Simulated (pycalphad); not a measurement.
# Effect of Al content in Zr-Al

CALPHAD calculation (pycalphad, COST 507 light-alloy database (1999)), 1 atm. These are 1990s assessments: newer ones move some temperatures and phases. Phase fractions are per mole of atoms. Diffusion is slow at the low end, where real alloys seldom reach equilibrium.

Q: One of these alloys has its liquidus at 2102 K, its solidus at 2040 K, and holds hcp 1.00 at 725 K. Which?
(A) Zr-0.6304Al (wt.%)
(B) Zr-0.3129Al (wt.%)
(C) Zr-0.9528Al (wt.%)
(D) Zr-2.641Al (wt.%)
(E) Zr-1.28Al (wt.%)

A: A, Zr-0.6304Al (wt.%). The others: Zr-0.3129Al (wt.%), liquidus 2115, solidus 2083; Zr-0.9528Al (wt.%), liquidus 2089, solidus 2003; Zr-1.28Al (wt.%), liquidus 2075, solidus 1969; Zr-2.641Al (wt.%), liquidus 2020, solidus 1871
